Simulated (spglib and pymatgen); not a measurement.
Na(MoSe)3: a form to analyse

```
Na(MoSe)3
1.0
    8.87796     0.00000     0.00000
   -4.43898     7.68854     0.00000
    0.00000     0.00000     4.52226
Na Mo Se
2 6 6
Cartesian
  0.00000   5.12569   1.13057
  4.43898   2.56285   3.39170
  3.50586   6.46475   1.13057
  0.93312   1.22379   3.39170
  5.03225   6.26853   3.39170
 -0.59327   1.42000   1.13057
 -2.91258   7.49233   1.13057
  7.35156   0.19621   3.39170
  5.62263   4.87599   1.13057
 -1.18365   2.81255   3.39170
 -1.41141   7.30733   3.39170
  5.85039   0.38121   1.13057
  1.84392   2.43135   1.13057
  2.59506   5.25719   3.39170
```

Question: Give the reciprocal lattice vectors (with 2π) and the volume of the Brillouin zone.

Answer: rows in 1/Å:
```
0.7077  0.4086  0.0000
0.0000  0.8172  0.0000
0.0000  0.0000  1.3894
```

Zone volume 0.8036 Å⁻³.

Question: Reduce the Γ-centred 6×6×8 Monkhorst–Pack mesh by symmetry and time reversal: how many points are left?

Answer: 40 of 288.

Question: Give a standard band path and its points in this reciprocal basis.

Answer: One answer among several that fit: the path of Hinuma et al. (seekpath, lattice type hP2): Γ–M, M–K, K–Γ, Γ–A, A–L, L–H, H–A, L–M, H–K.

```csv
point,k1,k2,k3
Γ,0.0000,0.0000,0.0000
M,0.5000,0.0000,0.0000
K,0.3333,0.3333,0.0000
A,0.0000,0.0000,0.5000
L,0.5000,0.0000,0.5000
H,0.3333,0.3333,0.5000
```

Coordinates from mp-1103846 of the Materials Project (computed, not measured). Analysis: spglib and pymatgen, 0.01 Å.
